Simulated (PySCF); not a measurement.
Precursor series Zr Cl-OH. All species are isolated molecules in the gas phase. One relaxed conformer stands for each flexible species; it need not be the lowest. In the def2 sets, heavy atoms carry core potentials. All members: neutral, multiplicity 1. Level: B3LYP-D3(BJ)/def2-TZVP // PBE-D3(BJ)/def2-SVP (PySCF), beside PBE-D3(BJ)/def2-TZVP // PBE-D3(BJ)/def2-SVP (PySCF) at the same geometries. B3LYP has the VWN-RPA correlation part, as in Gaussian.  Orbital energies are measured against the vacuum level.

| species | LUMO, PBE (eV) | LUMO, B3LYP-D3(BJ) (eV) |
|---|---|---|
| [Zr(Cl)4] | -3.55 | -2.98 |
| [Zr(Cl)3(OH)] | -2.86 | withheld |
| [Zr(Cl)2(OH)2] | -2.17 | -1.59 |
| [Zr(Cl)(OH)3] | -1.11 | -0.54 |
| [Zr(OH)4] | -0.64 | -0.29 |

Fit y = a + b·x, y being the LUMO at the first level, to the 4 complete rows by least squares, with x = the PBE value in eV. Give a, b and the rms residual, and predict the withheld value.

Means of the 4 rows: x̄ = -1.8675, ȳ = -1.35 eV. Σ(x − x̄)² = 5.0029 and Σ(x − x̄)(y − ȳ) = 4.7298, so b = 0.945 and a = ȳ − b·x̄ = 0.415 eV. The rms residual is 0.075 eV. At x = -2.86 the line gives -2.29 eV. The run for [Zr(Cl)3(OH)] gave -2.28 eV, so the line is off by 0.01 eV, within twice the rms residual.

Codes: PySCF.
